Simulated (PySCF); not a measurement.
Gas-phase reaction: TiCl4 + 4 H2O → Ti(OH)4 + 4 H + 4 Cl

Method: PySCF energies (xtb for GFN2) plus ideal-gas RRHO corrections (1 bar). † marks an energy on the PBE0/def2-TZVP geometry and frequencies; other levels use their own. MP2 freezes the core. Open shells (unrestricted): H (multiplicity 2), Cl (multiplicity 2, electronic degeneracy 6); the rest are closed-shell singlets. GFN2 has no spin-polarisation term. Spin-orbit splitting is ignored; it lowers the true energy and changes the entropy of Cl. Ti(OH)4: computed as isolated molecules; such fragments, hydroxides, amides, oligomers or adducts are transient or little studied in the gas. MP2 isn't extrapolated to the basis-set limit; its ΔH°(298 K) is 1614.3 kJ in def2-SVP and 1801.9 kJ in def2-TZVPP. The harmonic model lacks anharmonicity and excited electronic states, which grow with temperature; levels with a mode under 35 cm⁻¹ are left out. Soft modes under 120 cm⁻¹ make the harmonic entropy rough for TiCl4.

```
level               ΔE electronic, kJ  ΔH°(298 K), kJ  ΔS°(298 K), J/K  ΔG°(2500 K), kJ
------------------  -----------------  --------------  ---------------  ---------------
GFN2-xTB                         2030            1941              411              677
HF/def2-TZVP†                    1339            1248              391               42
MP2/def2-TZVPP†                  1893            1802              391              597
PBE0/def2-TZVP                   1842            1751              391              545
ωB97M-V/def2-TZVP†               1861            1770              391              565
```
ΔH° is lowest at HF/def2-TZVP† and highest at GFN2-xTB. No reference value is set beside these.
